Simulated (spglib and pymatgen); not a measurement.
Space group P4/mmm (No. 123); a = 4.146 Å, b = 4.146 Å, c = 10.872 Å, α = 90.00°, β = 90.00°, γ = 90.00°

```json
[
 {"atom": "Lu", "site": "2g", "symmetry": "4mm", "x": "0.0000", "y": "0.0000", "z": "0.3063"},
 {"atom": "Ga", "site": "4i", "symmetry": "2mm.", "x": "0.0000", "y": "0.5000", "z": "0.1173"},
 {"atom": "Ga", "site": "2e", "symmetry": "mmm.", "x": "0.0000", "y": "0.5000", "z": "0.5000"},
 {"atom": "Ga", "site": "2h", "symmetry": "4mm", "x": "0.5000", "y": "0.5000", "z": "0.3052"},
 {"atom": "Co", "site": "1a", "symmetry": "4/mmm", "x": "0.0000", "y": "0.0000", "z": "0.0000"}
]
```

Task: What layers does a cut along (110) meet, and what is the surface unit cell?

Result: Surface mesh 5.863 Å × 10.872 Å, angle 90.0°, area 63.74 Å². The stacking repeats (up to a lateral shift) every 2.931 Å. Layers (atoms within 0.1 Å grouped), per mesh:

```
layer  height (Å)       atoms  gap to next (Å)
-----  ----------  ----------  ---------------
1            0.00         Ga6             1.47
2            1.47  Co Ga2 Lu2             1.47
```

Coordinates from mp-1103541 of the Materials Project (computed, not measured). Worked out with spglib and pymatgen to 0.01 Å.
